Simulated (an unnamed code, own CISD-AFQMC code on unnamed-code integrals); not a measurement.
OSi, SMILES `[O+]#[Si-]` (lower singlet) (charge 0, multiplicity 1). This singlet lies 3.87 eV below the relaxed triplet at the level frozen-core full CI/6-31g // B3LYP-D3(BJ)/def2-TZVP (unnamed code).

Z-matrix (Å, degrees):
```
O
Si 1 1.5131
```
Charge 0, spin multiplicity 1.

Frozen-core energies in cc-pVTZ from the unnamed code at a geometry from B3LYP-D3(BJ)/def2-TZVP; the HF reference has <S^2> = 0.00 and the T1 diagnostic is 0.027.

| level | energy (Ha) | difference from CCSDTQ (mHa) |
|---|---|---|
| HF | -363.83868 | 357.75 |
| MP2 | -364.17550 | 20.93 |
| CCSD | -364.17705 | 19.39 |
| CCSD(T) | -364.19482 | 1.62 |
| CCSDT | -364.19505 | 1.39 |
| CCSDT(Q) | -364.19677 | -0.33 |
| phaseless AFQMC, CISD trial (own CISD-AFQMC code on the unnamed code integrals; ±0.40 mHa) | -364.19537 | 1.06 |
| CCSDTQ | -364.19644 | 0.00 |
